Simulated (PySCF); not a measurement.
Gas-phase reaction: AlBr3 + 2 AlCl ⇌ 3 AlBr + Cl2

Method: PySCF energies plus ideal-gas RRHO corrections (1 bar). 'Table' is the NASA 1993 thermochemical table (part measured, part estimated). After a fit of one offset per element over all species, the range-separated, M06-2X, PBE0/def2-QZVP and CCSD(T)/def2-TZVPP enthalpies, where run, lie to one side of the table for AlBr3 (-15 kJ/mol), AlCl (-22 kJ/mol), AlBr (-34 kJ/mol): a fault of the table's entry, another state or a shared error of the levels is possible; this was not checked at source. † marks an energy on the PBE0/def2-TZVP geometry and frequencies. MP2 and CCSD(T) freeze the core. All species are closed-shell singlets. Br: all electrons, no relativistic terms. MP2 isn't extrapolated to the basis-set limit. CCSD(T) isn't extrapolated to the basis-set limit. The table's entry may be an old estimate for AlBr3, AlCl, AlBr (not checked at source).

MP2/def2-SVP† gives ΔH°(298 K) = 576.4 kJ.

**Question.** What does CCSD(T)/def2-TZVPP† give, and where does the table lie?

**Answer.** CCSD(T)/def2-TZVPP†: 536.1 kJ. Table: 561.1 kJ.
